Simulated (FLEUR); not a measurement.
**How far to go with the k-point mesh: CaF2 (I4mm, 3 atoms in the cell)**

```xyz
3
Lattice="0.0000 2.7437 2.7437 2.7437 0.0000 2.7437 2.7437 2.7437 0.0000" Properties=species:S:1:pos:R:3 pbc="T T T"
Ca     0.0000     0.0000     0.0500
F      1.3718     1.3718     1.3718
F      4.1155     4.1155     4.1155
```

Level of theory: PBE, all-electron FLAPW (FLEUR), scalar-relativistic valence.

Base settings: Kmax = 4 1/bohr; GmaxXC = 12 1/bohr; xcFunctional = pbe; jspins = 1; l_soc = F; mode = hist; fermiSmearingEnergy = 0.00073499 Htr; mesh (inpgen div1-3) = 4 4 4; inpgen gamma flag = true; Gmax = 12 1/bohr.

Moved along: kpt_gamma.

Only quantities that move along the ladder and can be compared are tabulated.

Core times come from one kind of shared machine, to one figure; runs under 30 s give none.

The starting cell has typed, rounded lattice constants, without a prior relaxation at this level. Its lattice was rescaled by up to half a per cent. One atom was moved a little off its site on purpose. Values depend on the basis (sphere radii, cutoffs, local orbitals), which need not be converged.

```tsv
kpt_div	free energy less the last step's (meV/atom)	gap on the mesh (eV)	core time / last (rough)
2 2 2	-11.40	7.330	–
3 3 3	-1.66	7.532	0.04
4 4 4	-7.09	7.354	0.04
5 5 5	5.16	7.400	–
7 7 7	-1.20	7.379	0.09
9 9 9	0.46	7.374	0.09
11 11 11	-0.76	7.368	0.2
12 12 12	-0.33	7.357	0.2
15 15 15	-0.83	7.363	0.5
18 18 18	0.00	7.357	1
```

Coarsest kpt_div that holds the free energy within 2 meV/atom of the last step, with all finer ones: 7 7 7, at about 0.09 of the last step's time; the step before is off by 5.2 meV/atom.

The gap on the mesh jumps up and down from mesh to mesh; it is no smooth measure of convergence.
